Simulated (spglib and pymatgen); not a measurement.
The cell below is in an arbitrary setting: basis, origin, orientation and order of atoms are not standard.

```yaml
crystal:
  lattice:
    - [-4.62458, -3.43018, 0.00000]
    - [9.24916, 0.00000, 0.00000]
    - [-12.65807, 0.00000, 7.03505]
  atoms:
    - { symbol: F, position: [0.91186, 0.62359, 0.58728] }
    - { symbol: F, position: [0.49008, 0.35161, 0.78229] }
    - { symbol: F, position: [0.57670, 0.57562, 0.47558] }
    - { symbol: F, position: [0.33364, 0.77339, 0.78229] }
    - { symbol: F, position: [0.91186, 0.24320, 0.97558] }
    - { symbol: F, position: [0.91186, 0.14590, 0.12411] }
    - { symbol: F, position: [0.91186, 0.86281, 0.36388] }
    - { symbol: F, position: [0.33364, 0.13479, 0.16887] }
    - { symbol: F, position: [0.24702, 0.91078, 0.47558] }
    - { symbol: F, position: [0.49008, 0.71301, 0.16887] }
    - { symbol: F, position: [0.91186, 0.34050, 0.82705] }
    - { symbol: Hf, position: [0.91186, 0.98111, 0.70981] }
    - { symbol: Hf, position: [0.91186, 0.50529, 0.24135] }
    - { symbol: Na, position: [0.91186, 0.24320, 0.47558] }
    - { symbol: V, position: [0.91186, 0.74320, 0.97558] }
```

Q: Find the space group, the conventional cell and the occupied Wyckoff positions.

A: Monoclinic, point group 2/m, Pearson symbol mS30; the primitive cell holds 15 atoms. Sites, in one of the equivalent choices of origin:

Space group C2/m (No. 12); a = 9.2492 Å, b = 6.8604 Å, c = 7.8175 Å, α = 90.00°, β = 115.85°, γ = 90.00°

```
atom  site  symmetry       x       y       z
----  ----  --------  ------  ------  ------
Na      2a       2/m  0.0000  0.0000  0.0000
Hf      4i         m  0.0037  0.5000  0.2342
V       2c       2/m  0.5000  0.5000  0.5000
F       8j         1  0.0126  0.2109  0.3067
F       2d       2/m  0.0000  0.5000  0.5000
F       4g         2  0.0000  0.3324  0.0000
F       4i         m  0.2542  0.0000  0.6485
F       4i         m  0.2687  0.0000  0.1117
```

Structure: Materials Project mp-554121, relaxed with DFT. Worked out with spglib and pymatgen to 0.01 Å.
